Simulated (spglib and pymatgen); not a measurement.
```cif
data_Ni8Ta4Te8
_chemical_formula_sum 'Ta4 Ni8 Te8'
_space_group_name_H-M_alt 'Pnma'
_space_group_IT_number 62
_space_group_name_Hall '-P 2ac 2n'
_cell_length_a 6.47134
_cell_length_b 3.57648
_cell_length_c 18.02381
_cell_angle_alpha 90.000
_cell_angle_beta 90.000
_cell_angle_gamma 90.000
loop_
_atom_site_label
_atom_site_type_symbol
_atom_site_symmetry_multiplicity
_atom_site_Wyckoff_symbol
_atom_site_fract_x
_atom_site_fract_y
_atom_site_fract_z
_atom_site_occupancy
Ta1 Ta 4 c 0.40578 0.25000 0.22484 1
Ni1 Ni 4 c 0.21129 0.75000 0.31444 1
Ni2 Ni 4 c 0.10213 0.75000 0.18680 1
Te1 Te 4 c 0.09434 0.25000 0.59783 1
Te2 Te 4 c 0.40840 0.25000 0.38835 1
```

Q: List the strongest reflections for Cu Kα radiation (λ = 1.54184 Å).

A: Simulated powder pattern, Cu Kα, λ = 1.54184 Å (kinematic, ideal powder, no thermal factors, no anomalous dispersion; the 30 strongest lines at most, above 1 %, up to 2θ = 90°):

```csv
2θ (°),d (Å),I/Imax (%),hkl
9.81,9.012,100,(002)
28.02,3.185,22,(201)
28.95,3.084,5.7,(111)
29.06,3.073,6.6,(013)
29.74,3.004,5.9,(006)
30.23,2.957,12,(112)
34.90,2.571,26,(114)
35.35,2.539,4.3,(015)
37.48,2.399,14,(210)
37.60,2.392,7.1,(107)
37.83,2.378,5.0,(211)
38.07,2.364,21,(115)
38.84,2.319,23,(212)
41.67,2.167,27,(116)
42.69,2.118,4.1,(214)
43.30,2.090,6.4,(017)
44.99,2.015,18,(207)
49.61,1.838,7.9,(311)
51.08,1.788,14,(020)
52.21,1.752,5.7,(306)
52.36,1.747,4.2,(019)
55.93,1.644,9.3,(315)
57.17,1.611,4.0,(401)
59.26,1.559,5.7,(221)
69.40,1.354,5.8,(1 1 12)
70.40,1.337,9.3,(227)
77.94,1.226,8.1,(3 1 11)
82.01,1.175,5.1,(514)
86.23,1.128,6.2,(516)
88.09,1.109,5.6,(3 1 13)
```

The structure is the DFT-relaxed one (GGA, GGA+U or r2SCAN) of Materials Project entry mp-28667. Worked out with spglib and pymatgen to 0.01 Å.
